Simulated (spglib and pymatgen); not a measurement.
Space group P2₁2₁2₁ (No. 19); a = 6.3975 Å, b = 6.7421 Å, c = 17.8420 Å, α = β = γ = 90.00°

```csv
atom,site,symmetry,x,y,z
Cs,4a,1,0.0026,0.0073,0.0321
Tb,4a,1,0.2925,0.4820,0.2282
Si,4a,1,0.2101,0.0165,0.3332
S,4a,1,0.0543,0.5121,0.0958
S,4a,1,0.1104,0.0697,0.2206
S,4a,1,0.4301,0.2497,0.3534
S,4a,1,0.6031,0.2540,0.1547
```

### Question
How many optical modes are there at Γ, of which symmetry, and which show in IR and Raman spectra?

### Answer
Point group 222, 28 atoms in the primitive cell, 84 modes. Γ = 21A + 21B1 + 21B2 + 21B3. Acoustic: B1 + B2 + B3. IR active: 20B1 + 20B2 + 20B3. Raman active: 21A + 20B1 + 20B2 + 20B3. Silent: none. (Labels as in phonopy's character tables, standard setting.)

Structure: Materials Project mp-1194142, relaxed with DFT. Analysis: spglib and pymatgen, 0.01 Å.
